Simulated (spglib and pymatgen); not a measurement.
# TaCu3(TeSe)2: one structure

An unreduced description of a crystal follows.

```cif
data_Cu3Se2TaTe2
_chemical_formula_sum 'Cu3 Se2 Ta1 Te2'
_space_group_name_H-M_alt 'P 1'
_space_group_IT_number 1
_cell_length_a 8.30835
_cell_length_b 8.26910
_cell_length_c 5.88029
_cell_angle_alpha 45.322
_cell_angle_beta 89.544
_cell_angle_gamma 119.844
loop_
_space_group_symop_operation_xyz
  'x, y, z'
loop_
_atom_site_label
_atom_site_type_symbol
_atom_site_fract_x
_atom_site_fract_y
_atom_site_fract_z
_atom_site_occupancy
Cu1 Cu 0.19738 0.29557 0.88001 1
Cu2 Cu 0.19738 0.79557 0.88001 1
Cu3 Cu 0.71114 0.80933 0.86625 1
Se1 Se 0.96122 0.30134 0.13231 1
Se2 Se 0.96122 0.81748 0.10003 1
Ta1 Ta 0.20154 0.29973 0.37585 1
Te1 Te 0.46610 0.82702 0.11129 1
Te2 Te 0.46610 0.30156 0.11129 1
```

### Question
What is the symmetry of this crystal? Give space group, standard cell and sites.

### Answer
Orthorhombic, point group mm2, Pearson symbol oS16; the primitive cell holds 8 atoms. Sites, in one of the equivalent choices of origin:

Space group Cmm2 (No. 35); a = 8.2691 Å, b = 8.3626 Å, c = 5.8695 Å, α = 90.00°, β = 90.00°, γ = 90.00°

```json
[
 {"atom": "Ta", "site": "2a", "symmetry": "mm2", "x": "0.0000", "y": "0.0000", "z": "0.0062"},
 {"atom": "Cu", "site": "4c", "symmetry": "..2", "x": "0.2500", "y": "0.2500", "z": "0.0104"},
 {"atom": "Cu", "site": "2a", "symmetry": "mm2", "x": "0.0000", "y": "0.0000", "z": "0.4966"},
 {"atom": "Te", "site": "4d", "symmetry": ".m.", "x": "0.2627", "y": "0.0000", "z": "0.7417"},
 {"atom": "Se", "site": "4e", "symmetry": "m..", "x": "0.0000", "y": "0.2419", "z": "0.2465"}
]
```

Coordinates from mp-1217991 of the Materials Project (computed, not measured). Analysis: spglib and pymatgen, 0.01 Å.
